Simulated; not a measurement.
A geometry relaxed with PBE-D3(BJ)/def2-TZVP run with an electronic-structure code, charge 0, multiplicity 1:

```xyz
8

H     -2.2892    -0.7457     1.1986
H     -2.3407    -0.5124    -1.2216
Si     2.1273    -0.0333    -0.0494
H     -1.9311     1.4369     0.1799
H      2.9617    -1.2583    -0.1896
B      0.2878    -0.1081    -0.0133
Si    -1.6730    -0.0382     0.0318
H      2.8573     1.2592     0.0636
```

Problem. Write the SMILES of this molecule.

Solution. `[SiH2]=B[SiH3]`
